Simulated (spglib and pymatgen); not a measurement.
Space group I4₁/amd, origin choice 1 (No. 141); a = b = 6.9037 Å, c = 8.6408 Å, α = β = γ = 90.00°

| atom | site | symmetry | x | y | z |
|---|---|---|---|---|---|
| Au | 8c | .2/m. | 0.0000 | 0.2500 | 0.1250 |
| Cl | 8e | 2mm. | 0.0000 | 0.0000 | 0.3020 |

Question: Generate every atomic position in the conventional cell.

Answer: 16 atoms, in fractional coordinates:

```json
[
 {"atom": "Au", "x": "0.0000", "y": "0.2500", "z": "0.1250"},
 {"atom": "Au", "x": "0.0000", "y": "0.7500", "z": "0.1250"},
 {"atom": "Au", "x": "0.2500", "y": "0.0000", "z": "0.8750"},
 {"atom": "Au", "x": "0.2500", "y": "0.5000", "z": "0.3750"},
 {"atom": "Au", "x": "0.5000", "y": "0.2500", "z": "0.6250"},
 {"atom": "Au", "x": "0.5000", "y": "0.7500", "z": "0.6250"},
 {"atom": "Au", "x": "0.7500", "y": "0.0000", "z": "0.8750"},
 {"atom": "Au", "x": "0.7500", "y": "0.5000", "z": "0.3750"},
 {"atom": "Cl", "x": "0.0000", "y": "0.0000", "z": "0.3020"},
 {"atom": "Cl", "x": "0.0000", "y": "0.0000", "z": "0.6980"},
 {"atom": "Cl", "x": "0.0000", "y": "0.5000", "z": "0.5520"},
 {"atom": "Cl", "x": "0.0000", "y": "0.5000", "z": "0.9480"},
 {"atom": "Cl", "x": "0.5000", "y": "0.0000", "z": "0.0520"},
 {"atom": "Cl", "x": "0.5000", "y": "0.0000", "z": "0.4480"},
 {"atom": "Cl", "x": "0.5000", "y": "0.5000", "z": "0.1980"},
 {"atom": "Cl", "x": "0.5000", "y": "0.5000", "z": "0.8020"}
]
```

The structure is the DFT-relaxed one (GGA, GGA+U or r2SCAN) of Materials Project entry mp-32780. Worked out with spglib and pymatgen to 0.01 Å.
